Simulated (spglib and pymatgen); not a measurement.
TiP$_{4}$W$_{3}$ structure problem

Space group Pm (No. 6); a = 5.752 Å, b = 3.280 Å, c = 6.299 Å, α = γ = 90.00°, β = 90.19°

| atom | site | symmetry | x | y | z |
|---|---|---|---|---|---|
| Ti | 1b | m | 0.5092 | 0.5000 | 0.6907 |
| P | 1b | m | 0.6894 | 0.5000 | 0.0692 |
| P | 1b | m | 0.1906 | 0.5000 | 0.4340 |
| P | 1a | m | 0.3104 | 0.0000 | 0.9330 |
| P | 1a | m | 0.8140 | 0.0000 | 0.5624 |
| W | 1b | m | 0.0076 | 0.5000 | 0.8105 |
| W | 1a | m | 0.4889 | 0.0000 | 0.3117 |
| W | 1a | m | 0.9899 | 0.0000 | 0.1885 |

Q: List the strongest reflections for Cu Kα radiation (λ = 1.54184 Å).

A: Simulated powder pattern, Cu Kα, λ = 1.54184 Å (kinematic, ideal powder, no thermal factors, no anomalous dispersion; the 30 strongest lines at most, above 1 %, up to 2θ = 90°):

| 2θ (°) | I/Imax (%) | hkl |
|---|---|---|
| 14.06 | 21 | (001) |
| 15.40 | 17 | (100) |
| 20.88 | 22 | (-1 0 1) |
| 20.95 | 25 | (101) |
| 28.34 | 31 | (002) |
| 30.73 | 100 | (011) |
| 31.10 | 48 | (200) |
| 32.36 | 9.1 | (-1 0 2) |
| 34.57 | 14 | (111) |
| 42.50 | 21 | (-2 0 2) |
| 42.64 | 19 | (202) |
| 42.76 | 33 | (-1 1 2) |
| 42.83 | 34 | (112) |
| 44.25 | 51 | (-2 1 1) |
| 44.32 | 50 | (211) |
| 45.96 | 21 | (-1 0 3) |
| 46.07 | 21 | (103) |
| 51.69 | 13 | (013) |
| 56.07 | 20 | (020)+(-3 0 2) |
| 64.83 | 8.2 | (400) |
| 65.52 | 12 | (220) |
| 67.97 | 13 | (-1 1 4) |
| 68.07 | 13 | (114) |
| 72.82 | 8.6 | (-2 2 2) |
| 73.40 | 10 | (-4 1 1) |
| 73.50 | 9.3 | (411) |
| 75.33 | 9.8 | (-1 2 3) |
| 75.41 | 9.9 | (123) |
| 84.87 | 11 | (-3 1 4) |
| 85.16 | 11 | (314) |

Coordinates from mp-1216739 of the Materials Project (computed, not measured). By spglib and pymatgen, symprec 0.01 Å.
